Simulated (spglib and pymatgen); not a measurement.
AlAu: monoclinic, a = 6.2694 Å, b = 3.5032 Å, c = 6.2698 Å, α = 90.00°, β = 91.52°, γ = 90.00°.

### Question
Compute d for (113) and (-1 2 3) and their interplanar angle.

### Answer
d(113) = 1.715 Å, d(-1 2 3) = 1.317 Å, angle between normals 34.1°; both lie in the zone [-1 -2 1].

### Question
Give the spacings of the planes (-1 1 2) and (-2 3 2) and the angle between them.

### Answer
d(-1 1 2) = 2.203 Å, d(-2 3 2) = 1.036 Å, angle between normals 26.2°; both lie in the zone [-4 -2 -1].

### Question
Give the spacings of the planes (-1 -1 2) and (2 0 -1) and the angle between them.

### Answer
d(-1 -1 2) = 2.203 Å, d(2 0 -1) = 2.833 Å, angle between normals 127.9°; both lie in the zone [132].

Coordinates from mp-1399 of the Materials Project (computed, not measured). Analysis: spglib and pymatgen, 0.01 Å.
